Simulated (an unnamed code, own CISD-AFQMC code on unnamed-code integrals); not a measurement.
HClGe, SMILES `[Cl][GeH]` (excited triplet) (charge 0, multiplicity 3). This triplet is an excited state, 1.69 eV above the relaxed singlet at the level composite: frozen-core CCSD(T) with HF/cc-pVQZ and the correlation energy extrapolated as X^-3 from cc-pVTZ and cc-pVQZ, plus CCSDT(Q) minus CCSD(T) in cc-pVDZ // PBE0-D3(BJ)/def2-TZVP (unnamed code).

Z-matrix (Å, degrees):
```
Ge
H 1 1.5560
Cl 1 2.1482 2 115.11
```
Charge 0, spin multiplicity 3.

Frozen-core correlation energies in cc-pVDZ at a geometry from PBE0-D3(BJ)/def2-TZVP, on an HF energy of -2535.39594 Ha (<S^2> = 2.01). Wave-function levels are from the unnamed code, the walk from an own CISD-AFQMC code on the unnamed code integrals (time step 0.005/Ha, trial state from CCSD amplitudes, largest double 0.03).

| level | correlation energy (mHa) |
|---|---|
| MP2 | -211.2 |
| CCSD | -236.8 |
| CCSD(T) | -242.9 |
| CCSDT(Q) | -244.1 |

### Question
What correlation energy does phaseless AFQMC give, and where does it lie among these levels?

### Answer
-243.6 ± 0.2 mHa (one standard error). AFQMC minus each level: MP2 -32.4 mHa, CCSD -6.8 mHa, CCSD(T) -0.6 mHa, CCSDT(Q) +0.5 mHa.
